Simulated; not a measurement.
**Stack of 2H-MoS2 under 2H-WSSe, upper layer turned by 180° in a perpendicular field**

Wanted: the out-of-plane response of the stack of 2H-MoS2 under 2H-WSSe, upper layer turned by 180°. A positive field points along +c.

Method: plane-wave DFT, PBE-D3(BJ), built-in PAW.

## Step 1: The starting structure

The cell holds 6 atoms: 3 S, 1 Mo, 1 Se and 1 W. Its edges and angles: a = 3.215 Å, b = 3.215 Å, c = 50.817 Å, α = 90.0°, β = 90.0°, γ = 120.0°. Regions: layer 1: 2H-MoS2, 3 atoms (2 S and 1 Mo); layer 2: 2H-WSSe, 3 atoms (1 Se, 1 W and 1 S). Vacuum lies along c.

## Step 2: Relaxation

The starting cell is a guess, so the in-plane lattice and the atoms are relaxed first, with the slab cut off from its images along the normal.

input.yaml

```yaml
crystal:
  lattice:
    - [3.215, 0.0, 0.0]
    - [-1.6075, 2.7842716732, 0.0]
    - [0.0, 0.0, 50.8174105485]
  atoms:
    - { symbol: S, position: [0.3333333333, 0.6666666667, 0.4024211344] }
    - { symbol: Mo, position: [0.0, 0.0, 0.4345223149] }
    - { symbol: S, position: [0.3333333333, 0.6666666667, 0.4666234954] }
    - { symbol: Se, position: [0.0, 0.0, 0.5266422954] }
    - { symbol: W, position: [0.3333333333, 0.6666666667, 0.5642420061] }
    - { symbol: S, position: [0.0, 0.0, 0.5975788656] }
  periodic: [true, true, false]
kpoints:
  mp_grid: { grid: [12, 12, 1] }
hamiltonian:
  xc: pbe
  dispersion: d3bj
scf:
  occupations: { method: fermi_dirac, width: 0.05 }
  convergence: { dr2_threshold: 1.0e-09 }
relax:
  f_tol: 0.004
  max_steps: 90
  cell: {}
output:
  write_potential: true
  write_density: true
  volumetric_format: npy
```

Run with:

```console
$ dft run input.yaml --threads 2 --pin off --max-ram 3072MiB --backend cpu --events-out ev --progress --plain --runs-dir out
```

Numbers of over 12 decimals in the logs are rounded to 6 here.

Log:

```text
Warning: relax.cell: scf.convergence.dr2_threshold = 1e-9 eV is looser than the 1.51246557893e-10 eV advised for a relaxation that steers and ends on the stress (1e-10 eV for each atom of the cell: 6, times the square of relax.cell.stress_2d_tol = 0.05 N/m over 19.9 Å (the atoms' height at the walk's start and 5 Å past either face), 2.510e-2 GPa, over a crystal's default 0.05). What an SCF threshold leaves in a stress goes as its square root, and in the free energy as the threshold itself, and one threshold admits the most on a small cell: [figures from the program's tests cut] Set scf.convergence.dr2_threshold to 1.51246557893e-10 eV or tighter. [rest of the remark cut]
Engine: dft, x86_64-unknown-linux-gnu
Pseudopotentials: kind: paw
Pseudopotential: S, paw, valence charge 6, recommended cutoff 420 eV (normal), S.paw
Pseudopotential: Mo, paw, valence charge 14, recommended cutoff 420 eV (normal), Mo.paw
Pseudopotential: Se, paw, valence charge 16, recommended cutoff 420 eV (normal), Se.paw
Pseudopotential: W, paw, valence charge 14, recommended cutoff 420 eV (normal), W.paw
Functional definition: PBE
  parameter kappa = 0.804
  parameter beta = 0.066725
  exchange = pbe_x(kappa = kappa, mu = beta*pi^2/3)
  correlation = pbe_c(beta = beta)
Crystal: 6 atoms, lattice volume = 454.889 Å³
Basis set: ecut = 420 eV, 9001 PW (Γ), exchange–correlation on 48×48×720 points (8 copies of the dense FFT grid, shifted against one another)
Bands: 38, of which v1, the nominal top of the filled ones, is band 31 counted from 1 (30 counted from 0)
Symmetry: 6 space group operations
Space group: P3m1 (ITA 156), of the structure as read, at distance tolerance 7.7e-5 Å
k-points: 19 of 144 (time reversal used)
Non-local potential: S, projectors of the file, l = 0: 2, l = 1: 2, l = 2: 2
Non-local potential: Mo, projectors of the file, l = 0: 3, l = 1: 2, l = 2: 2, l = 3: 1
Non-local potential: Se, projectors of the file, l = 0: 2, l = 1: 2, l = 2: 3, l = 3: 1
Non-local potential: W, projectors of the file, l = 0: 3, l = 1: 2, l = 2: 2, l = 3: 1
PAW form: soft (Blöchl's): semilocal exchange-correlation on the pseudo side does not see the compensation charge
PAW one-centre angular grid: S, 110 points (default); XC on 64 Gauss nodes
PAW one-centre angular grid: Mo, 590 points (default); XC on 64 Gauss nodes
PAW one-centre angular grid: Se, 590 points (default); XC on 64 Gauss nodes
PAW one-centre angular grid: W, 590 points (default); XC on 64 Gauss nodes
Initial density: superposition of atomic densities (neutral atoms: chi_scale 0, normalization atom), corrected by the library's trained network
Initial wavefunctions: pseudopotential atomic-orbital guess
Functional: x = pbe(κ = 0.804, μ = 0.219515), c = pbe(β = 0.066725)
SCF iter   1: F=—  HF=-23522.422264 eV  |F-HF|=—  |Δ(HF+E_count)|=         —  Δρ=2.85e-3  dr2=7.75e-2  ethr=1.77e-3  ⟨swp⟩=15.4  Hψ=5002  notcnv=0
preconditioner: auto → Resta (q_TF=auto, 1.957 Å⁻¹)  ε∞=2.9  [insulator: Δε(μ)=1.116 eV  Ē_g=7.611 eV  σ=0.050 eV  W_gap=1.00  n_scr=30 (ndim 8)  ℏωp=10.4 eV  f_vac=0.733  D(μ)=0.00/eV (n_scr^D=0)  ε∞_Penn≈2.9  vacuum switching on, ρ_ref=4.2e-3 e/Å³]
SCF iter   2: F=—  HF=-23522.419893 eV  |F-HF|=—  |Δ(HF+E_count)|=   2.37e-3  Δρ=1.86e-3  dr2=3.71e-2  ethr=1.25e-4  ⟨swp⟩=3.1  Hψ=1683  notcnv=0  defer=27
SCF iter   3: F=—  HF=-23522.421815 eV  |F-HF|=—  |Δ(HF+E_count)|=   1.92e-3  Δρ=1.42e-3  dr2=4.19e-2  ethr=5.98e-5  ⟨swp⟩=3.4  Hψ=1385  notcnv=0  defer=25
SCF iter   4: F=—  HF=-23522.419400 eV  |F-HF|=—  |Δ(HF+E_count)|=   2.42e-3  Δρ=5.46e-4  dr2=3.58e-3  ethr=5.98e-5  ⟨swp⟩=2.4  Hψ=1063  notcnv=0  defer=15
SCF iter   5: F=—  HF=-23522.419461 eV  |F-HF|=—  |Δ(HF+E_count)|=   6.10e-5  Δρ=2.94e-4  dr2=8.09e-4  ethr=5.78e-6  ⟨swp⟩=3.1  Hψ=1208  notcnv=0  defer=15
SCF iter   6: F=—  HF=-23522.419529 eV  |F-HF|=—  |Δ(HF+E_count)|=   6.83e-5  Δρ=1.31e-4  dr2=1.42e-4  ethr=1.30e-6  ⟨swp⟩=2.9  Hψ=1134  notcnv=0  defer=14
SCF iter   7: F=—  HF=-23522.419549 eV  |F-HF|=—  |Δ(HF+E_count)|=   2.01e-5  Δρ=6.27e-5  dr2=1.05e-4  ethr=2.29e-7  ⟨swp⟩=3.3  Hψ=1275  notcnv=0  defer=14
SCF iter   8: F=—  HF=-23522.419541 eV  |F-HF|=—  |Δ(HF+E_count)|=   8.22e-6  Δρ=1.60e-5  dr2=2.41e-6  ethr=1.69e-7  ⟨swp⟩=2.3  Hψ=887  notcnv=0  defer=14
SCF iter   9: F=—  HF=-23522.419500 eV  |F-HF|=—  |Δ(HF+E_count)|=   4.07e-5  Δρ=8.35e-6  dr2=5.14e-7  ethr=3.88e-9  ⟨swp⟩=3.7  Hψ=1669  notcnv=0  defer=14
SCF iter  10: F=—  HF=-23522.419500 eV  |F-HF|=—  |Δ(HF+E_count)|=   1.52e-7  Δρ=5.28e-6  dr2=3.63e-7  ethr=8.29e-10  ⟨swp⟩=3.0  Hψ=1287  notcnv=0  defer=14
SCF iter  11: F=—  HF=-23522.419500 eV  |F-HF|=—  |Δ(HF+E_count)|=   1.10e-8  Δρ=1.92e-6  dr2=2.75e-8  ethr=5.86e-10  ⟨swp⟩=2.7  Hψ=1010  notcnv=0  defer=14
SCF iter  12: F=—  HF=-23522.419500 eV  |F-HF|=—  |Δ(HF+E_count)|=   1.66e-8  Δρ=7.00e-7  dr2=3.93e-9  ethr=4.43e-11  ⟨swp⟩=3.1  Hψ=1412  notcnv=0  defer=14
SCF iter  13: F=—  HF=-23522.419500 eV  |F-HF|=—  |Δ(HF+E_count)|=   4.31e-9  Δρ=3.09e-7  dr2=2.91e-9  ethr=1.61e-12  ⟨swp⟩=13.2  Hψ=6110  notcnv=0
SCF iter  14: F=-23522.419500 eV  HF=-23522.419500 eV  |F-HF|=6.69e-10  |Δ(HF+E_count)|=  5.02e-10  Δρ=1.62e-7  dr2=6.06e-10  ethr=1.61e-12  ⟨swp⟩=9.3  Hψ=5031  notcnv=0
SCF 1 converged in 14 iterations: F = -23522.419500 eV  dr2 = 6.06e-10
  greatest PAW one-centre occupation: 1.000 electrons in one spin orbital (limit 2), on the Se atom at site 3 (counted from 0), in its partial waves of l = 2
relax step   1: F+E_penalty+E_count = -23522.41950017 eV  Δ(F+E_penalty+E_count) = +0.000e0 eV  max|allowed force component| = 2.521e0 eV/Å  Δτ_max = 0.0000 Å  P = -10.600 N/m  Ω = 454.889 Å³  fix = [c, alpha, beta]  reactions: c -0.000 N/m  (14 SCF iters, accepted)
Crystal: 6 atoms, lattice volume = 450.080 Å³
Basis set: ecut = 420 eV, 8893 PW (Γ), exchange–correlation on 48×48×720 points (8 copies of the dense FFT grid, shifted against one another)
Initial density: handed on by an earlier stage of this run
Initial wavefunctions: those handed on with the density
iter 1 solved again at ethr=4.52e-4 eV; its pass at ethr=3.10e-3 eV (dr2=2.80e-1 eV) is discarded
SCF iter   1: F=—  HF=-23523.029677 eV  |F-HF|=—  |Δ(HF+E_count)|=         —  Δρ=5.94e-3  dr2=2.94e-1  ethr=4.52e-4  ⟨swp⟩=2.3  Hψ=5426  notcnv=0
preconditioner: auto → Resta (q_TF=auto, 1.961 Å⁻¹)  ε∞=2.7  [insulator: Δε(μ)=0.817 eV  Ē_g=8.036 eV  σ=0.050 eV  W_gap=1.00  n_scr=30 (ndim 8)  ℏωp=10.5 eV  f_vac=0.739  D(μ)=0.00/eV (n_scr^D=0)  ε∞_Penn≈2.7  vacuum switching on, ρ_ref=4.7e-3 e/Å³]
[...]
SCF iter   7: F=—  HF=-23523.024671 eV  |F-HF|=—  |Δ(HF+E_count)|=   7.87e-5  Δρ=1.06e-4  dr2=9.40e-5  ethr=1.09e-6  ⟨swp⟩=2.9  Hψ=1069  notcnv=0  defer=22
SCF iter   8: F=—  HF=-23523.024624 eV  |F-HF|=—  |Δ(HF+E_count)|=   4.66e-5  Δρ=4.97e-5  dr2=1.41e-5  ethr=1.52e-7  ⟨swp⟩=3.1  Hψ=1407  notcnv=0  defer=22
SCF iter   9: F=—  HF=-23523.024622 eV  |F-HF|=—  |Δ(HF+E_count)|=   2.23e-6  Δρ=1.47e-5  dr2=1.39e-6  ethr=2.27e-8  ⟨swp⟩=2.8  Hψ=1389  notcnv=0  defer=22
SCF iter  10: F=—  HF=-23523.024492 eV  |F-HF|=—  |Δ(HF+E_count)|=   1.30e-4  Δρ=6.14e-6  dr2=5.26e-7  ethr=2.24e-9  ⟨swp⟩=3.2  Hψ=1573  notcnv=0  defer=22
SCF iter  11: F=—  HF=-23523.024492 eV  |F-HF|=—  |Δ(HF+E_count)|=   4.17e-8  Δρ=2.29e-6  dr2=5.21e-8  ethr=8.48e-10  ⟨swp⟩=3.1  Hψ=1202  notcnv=0  defer=22
SCF iter  12: F=—  HF=-23523.024492 eV  |F-HF|=—  |Δ(HF+E_count)|=   2.09e-9  Δρ=1.05e-6  dr2=4.91e-9  ethr=8.40e-11  ⟨swp⟩=3.1  Hψ=1477  notcnv=0  defer=22
SCF iter  13: F=—  HF=-23523.024492 eV  |F-HF|=—  |Δ(HF+E_count)|=   5.47e-9  Δρ=3.52e-7  dr2=1.61e-9  ethr=1.61e-12  ⟨swp⟩=13.9  Hψ=6297  notcnv=0
SCF iter  14: F=—  HF=-23523.024492 eV  |F-HF|=—  |Δ(HF+E_count)|=   1.57e-9  Δρ=2.38e-7  dr2=2.23e-9  ethr=1.61e-12  ⟨swp⟩=12.3  Hψ=5189  notcnv=0
SCF iter  15: F=-23523.024492 eV  HF=-23523.024492 eV  |F-HF|=1.16e-10  |Δ(HF+E_count)|=  2.55e-10  Δρ=1.29e-7  dr2=4.48e-10  ethr=1.61e-12  ⟨swp⟩=9.1  Hψ=4865  notcnv=0
SCF 3 converged in 15 iterations: F = -23523.024492 eV  dr2 = 4.48e-10
relax step   3: F+E_penalty+E_count = -23523.02449205 eV  Δ(F+E_penalty+E_count) = -4.563e-2 eV  max|allowed force component| = 1.266e-1 eV/Å  Δτ_max = 0.1923 Å  P = +0.045 N/m  Ω = 445.453 Å³  energy of the carried Pulay correction = +2.989e-4 eV  fix = [c, alpha, beta]  reactions: c +0.000 N/m  (15 SCF iters, accepted)
[...]
relax step   4: F+E_penalty+E_count = -23523.02558236 eV  Δ(F+E_penalty+E_count) = -1.090e-3 eV  max|allowed force component| = 1.489e-2 eV/Å  Δτ_max = 0.0185 Å  P = -0.013 N/m  Ω = 446.668 Å³  energy of the carried Pulay correction = +2.601e-4 eV  fix = [c, alpha, beta]  reactions: c -0.000 N/m  (11 SCF iters, accepted)
[...]
relax step   5: F+E_penalty+E_count = -23523.02559160 eV  Δ(F+E_penalty+E_count) = -9.238e-6 eV  max|allowed force component| = 1.015e-2 eV/Å  Δτ_max = 0.0137 Å  P = -0.019 N/m  Ω = 446.606 Å³  energy of the carried Pulay correction = +2.620e-4 eV  fix = [c, alpha, beta]  reactions: c -0.000 N/m  (11 SCF iters, accepted)
[...]
relax step   6: F+E_penalty+E_count = -23523.02564695 eV  Δ(F+E_penalty+E_count) = -5.535e-5 eV  max|allowed force component| = 1.212e-3 eV/Å  Δτ_max = 0.0057 Å  P = +0.004 N/m  Ω = 446.522 Å³  energy of the carried Pulay correction = +2.647e-4 eV  fix = [c, alpha, beta]  reactions: c +0.000 N/m  (10 SCF iters, accepted)
Initial wavefunctions: pseudopotential atomic-orbital guess (no wavefunctions were taken with the density)
iter 1 solved again at ethr=9.73e-8 eV; its pass at ethr=3.10e-3 eV (dr2=6.03e-5 eV) is discarded
SCF iter   1: F=—  HF=-23523.025520 eV  |F-HF|=—  |Δ(HF+E_count)|=         —  Δρ=1.43e-5  dr2=1.32e-7  ethr=9.73e-8  ⟨swp⟩=6.6  Hψ=9169  notcnv=0
preconditioner: auto → Resta (q_TF=auto, 1.963 Å⁻¹)  ε∞=2.7  [insulator: Δε(μ)=0.839 eV  Ē_g=8.121 eV  σ=0.050 eV  W_gap=1.00  n_scr=30 (ndim 8)  ℏωp=10.5 eV  f_vac=0.744  D(μ)=0.00/eV (n_scr^D=0)  ε∞_Penn≈2.7  vacuum switching on, ρ_ref=4.8e-3 e/Å³]
SCF iter   2: F=—  HF=-23523.025346 eV  |F-HF|=—  |Δ(HF+E_count)|=   1.74e-4  Δρ=7.17e-6  dr2=3.36e-8  ethr=2.14e-10  ⟨swp⟩=4.8  Hψ=2322  notcnv=0
SCF iter   3: F=—  HF=-23523.025346 eV  |F-HF|=—  |Δ(HF+E_count)|=   2.45e-8  Δρ=1.49e-6  dr2=1.84e-8  ethr=5.42e-11  ⟨swp⟩=2.9  Hψ=1541  notcnv=0
SCF iter   4: F=—  HF=-23523.025346 eV  |F-HF|=—  |Δ(HF+E_count)|=   1.35e-9  Δρ=6.12e-7  dr2=3.57e-9  ethr=2.96e-11  ⟨swp⟩=3.0  Hψ=1209  notcnv=0
SCF iter   5: F=-23523.025346 eV  HF=-23523.025346 eV  |F-HF|=3.49e-10  |Δ(HF+E_count)|=  1.16e-10  Δρ=2.51e-7  dr2=3.80e-10  ethr=1.61e-12  ⟨swp⟩=14.9  Hψ=6972  notcnv=0
SCF 7 converged in 5 iterations: F = -23523.025346 eV  dr2 = 3.80e-10
relax step   7: F+E_penalty+E_count = -23523.02534603 eV  Δ(F+E_penalty+E_count) = +3.009e-4 eV  max|allowed force component| = 1.236e-3 eV/Å  Δτ_max = 0.0000 Å  P = +0.007 N/m  Ω = 446.522 Å³  fix = [c, alpha, beta]  reactions: c +0.000 N/m  stress off target by 7.36e-3 N/m on what of the cell is left free  SCF on the basis re-selected at this cell (its energy is not comparable with the rows above)  (5 SCF iters)
basis re-selected at this cell: Δ(F+E_penalty+E_count) = +3.009e-4 eV, ΔP = +0.003 N/m vs the last step (what re-selecting the basis moved, of the pressure what is left beyond the Pulay correction that the steps carried, after the strain that the cell walked since its last selection, with what the two solves' SCF thresholds leave and, on support functions, any second-order correction that the steps lacked; it is no m [...]
SCF converged after 5 iterations
Free energy (F): -23523.025346 eV
Harris-Foulkes:  -23523.025346 eV  (|F-HF|=3.49e-10)
Internal energy: -23523.025338 eV  (E = F + TS)
E sigma→0 (E₀):  -23523.025342 eV
Entropy (-TS):   -0.000008 eV (-0.001 meV/atom)
Fermi energy:    -5.019802 eV
--- Per-component energies (eV) ---
  E_band       = -1728.724415
  E_kinetic    = 1334.813759
  E_local      = -366938.955928  (includes V_loc(G=0)·N_el)
  E_nonlocal   = -367.219520
  E_hartree    = 182569.388223
  E_xc         = -848.238280
  E_vxc        = -831.422346  (∫ρ·V_xc dr)
  E_paw        = -15475.795369  (= ΣΔE_a)
  E_vpaw       = -64.711056  (= ΣTr[D̂ρ^β])
  E_aug_tail   = -0.000618  (compensation charges beyond the density's cutoff)
  E_ewald      = 176205.278437
  E_disp       = -2.296042  (pairwise vdW)
  E_smearing   = -0.000008  (= −TS)
  E_closure    = -0.000000  (closes the sum)
  Σ components = -23523.025346   (vs F -23523.025346, Δ=0.00e0)
--- Forces (eV/Å), atoms counted from 1 ---
  atom   1  S      0.00000000     0.00000000     0.00070150
  atom   2  Mo     0.00000000     0.00000000     0.00016027
  atom   3  S     -0.00000000     0.00000000     0.00050914
  atom   4  Se     0.00000000    -0.00000000    -0.00101258
  atom   5  W      0.00000000     0.00000000    -0.00123612
  atom   6  S      0.00000000    -0.00000000     0.00087514
  max |Σ_I F_I| component: 2.65e-6 eV/Å
--- 2D stress c σ (N/m, compression-positive) ---
        0.007360       0.000000      -0.000000
        0.000000       0.007360       0.000000
       -0.000000       0.000000       0.000000
  P = ½ c Tr σ = 0.0074 N/m
--- Band table (eV; the first three rows and the last of 19) ---
  k-point 0: bands = [... 27 lower, -6.5539, -6.5539, -6.1124, -5.4701, -3.5073, -3.5073, -3.2480, -3.2480, ... 3 higher]
  k-point 1: bands = [... 27 lower, -6.7151, -6.6252, -6.1119, -5.5813, -3.6231, -3.4728, -3.3741, -3.3193, ... 3 higher]
  k-point 2: bands = [... 27 lower, -6.9879, -6.7948, -6.4000, -5.8990, -3.8773, -3.6606, -3.6386, -3.0489, ... 3 higher]
  k-point 18: bands = [... 27 lower, -8.2923, -7.8688, -6.2891, -5.4502, -4.6109, -3.4640, -3.3051, -2.7414, ... 3 higher]
  the weakly bound empty levels are not read free of the cell's end (no_gap_told)
--- Relaxed structure (6 steps of the walk, 6 accepted, 1 SCFs on fresh bases) ---
  F+E_penalty+E_count = -23523.02534603 eV   max|allowed force component| = 1.236e-3 eV/Å   (the final SCF, on the basis selected at the relaxed cell)
  cell:  # Å, volume = 446.5221 Å³
    - [3.185297, 0, 0]
    - [-1.592648, 2.758548, 0]
    - [0, 0, 50.8174105485]
  atoms:
    - { symbol: S, position: [0.333333, 0.666667, 0.407009] }
    - { symbol: Mo, position: [3.641209744918634e-18, -2.7755575615628914e-17, 0.437635] }
    - { symbol: S, position: [0.333333, 0.666667, 0.468239] }
    - { symbol: Se, position: [1.9248401652837513e-19, -2.7755575615628907e-17, 0.526807] }
    - { symbol: W, position: [0.333333, 0.666667, 0.560867] }
    - { symbol: S, position: [-7.142355985636824e-18, -2.7755575615628907e-17, 0.591474] }
```

The job ended after 6.3 min (2 threads of Intel Xeon at 2.50GHz (Skylake/Cascade Lake), shared host; peak memory 0.84 GiB).

Relaxation path:

| step | energy less that of the first step (eV) | largest force component (eV/Å) | volume (Å³) |
| --- | --- | --- | --- |
| 1 | 0.0000 | 2.5212 | 454.89 |
| 2 | -0.5594 | 0.9689 | 450.08 |
| 3 | -0.6050 | 0.1266 | 445.45 |
| 4 | -0.6061 | 0.0149 | 446.67 |
| 5 | -0.6061 | 0.0102 | 446.61 |
| 6 | -0.6061 | 0.0012 | 446.52 |
| 7* | -0.6058 | 0.0012 | 446.52 |

Relaxation steps marked * repeat the geometry before them on a plane-wave basis chosen anew for their cell, so energy and pressure can jump there.

Forces are held to the 6 operations that the run works with; a distortion that breaks them can't arise in this run.

| cell as run | before | after | change |
| --- | --- | --- | --- |
| a (Å) | 3.215 | 3.185 | -0.9 % |
| b (Å) | 3.215 | 3.185 | -0.9 % |

The atoms that moved most (Å, along periodic axes as changes of fractional coordinates times the final cell, across vacuum about the mean position):

| atom | dx | dy | dz | length |
| --- | --- | --- | --- | --- |
| S6 | 0.000 | 0.000 | -0.310 | 0.310 |
| S1 | 0.000 | 0.000 | 0.233 | 0.233 |
| W5 | 0.000 | 0.000 | -0.172 | 0.172 |
| Mo2 | 0.000 | 0.000 | 0.158 | 0.158 |
| S3 | 0.000 | 0.000 | 0.082 | 0.082 |
| Se4 | 0.000 | 0.000 | 0.008 | 0.008 |

Final coordinates:

```xyz
6
Lattice="3.1853 0.0000 0.0000 -1.5926 2.7585 0.0000 0.0000 0.0000 50.8174" Properties=species:S:1:pos:R:3
S     0.0000    1.8390   20.6831
Mo    0.0000    0.0000   22.2395
S     0.0000    1.8390   23.7947
Se    0.0000    0.0000   26.7710
W     0.0000    1.8390   28.5018
S     0.0000    0.0000   30.0572
```

The lattice constant a goes from 3.215 to 3.185 Å.

[end of part 1 of 2]

[Logs are printed without paths, hosts, clocks, repeated set-up lines and the standing remarks that a program may print on its own settings, such as how far it seeks lower states.]

[Hosts, paths, dates, database ids (printed as entryN), source tags and the programs' standing remarks are cut or masked in the printed files.]

[Maps of the electrostatic potential energy from the program leave out the sawtooth potential of an applied field or a dipole correction, so their vacuum need not be flat; planar profiles and work functions include it.]
